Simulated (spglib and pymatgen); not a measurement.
```yaml
crystal:
  lattice:
    - [4.15548, 0.00000, 0.00000]
    - [0.00000, 4.15548, 0.00000]
    - [0.00000, 0.00000, 4.15548]
  atoms:
    - { symbol: Hf, position: [0.50000, 0.50000, 0.50000] }
    - { symbol: Pb, position: [0.00000, 0.00000, 0.00000] }
    - { symbol: O, position: [0.00000, 0.50000, 0.50000] }
    - { symbol: O, position: [0.50000, 0.00000, 0.50000] }
    - { symbol: O, position: [0.50000, 0.50000, 0.00000] }
```

Question: Give it as an XYZ file.

Answer: 
```xyz
5
Lattice="4.1555 0.0000 0.0000 0.0000 4.1555 0.0000 0.0000 0.0000 4.1555" Properties=species:S:1:pos:R:3 pbc="T T T"
Hf     2.0777     2.0777     2.0777
Pb     0.0000     0.0000     0.0000
O      0.0000     2.0777     2.0777
O      2.0777     0.0000     2.0777
O      2.0777     2.0777     0.0000
```

Structure: Materials Project mp-22535, relaxed with DFT. (spglib and pymatgen; tolerance 0.01 Å.)
